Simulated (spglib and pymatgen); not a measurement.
**LuInNi$_{4}$ in F-43m**

```cif
data_In4Lu4Ni16
_chemical_formula_sum 'Lu4 In4 Ni16'
_space_group_name_H-M_alt 'F-43m'
_space_group_IT_number 216
_space_group_name_Hall 'F -4 2 3'
_cell_length_a 6.91701
_cell_length_b 6.91701
_cell_length_c 6.91701
_cell_angle_alpha 90.000
_cell_angle_beta 90.000
_cell_angle_gamma 90.000
loop_
_atom_site_label
_atom_site_type_symbol
_atom_site_symmetry_multiplicity
_atom_site_Wyckoff_symbol
_atom_site_fract_x
_atom_site_fract_y
_atom_site_fract_z
_atom_site_occupancy
Lu1 Lu 4 b 0.50000 0.50000 0.50000 1
In1 In 4 d 0.75000 0.75000 0.75000 1
Ni1 Ni 16 e 0.12424 0.12424 0.12424 1
```

**Question.** Decompose the zone-centre vibrations into irreducible representations and say which are IR or Raman active.

**Answer.** Point group -43m, 6 atoms in the primitive cell, 18 modes. Γ = A1 + E + T1 + 4T2. Acoustic: T2. IR active: 3T2. Raman active: A1 + E + 3T2. Silent: T1. (Labels as in phonopy's character tables, standard setting.)

Structure: Materials Project mp-1206270, relaxed with DFT. (spglib and pymatgen; tolerance 0.01 Å.)
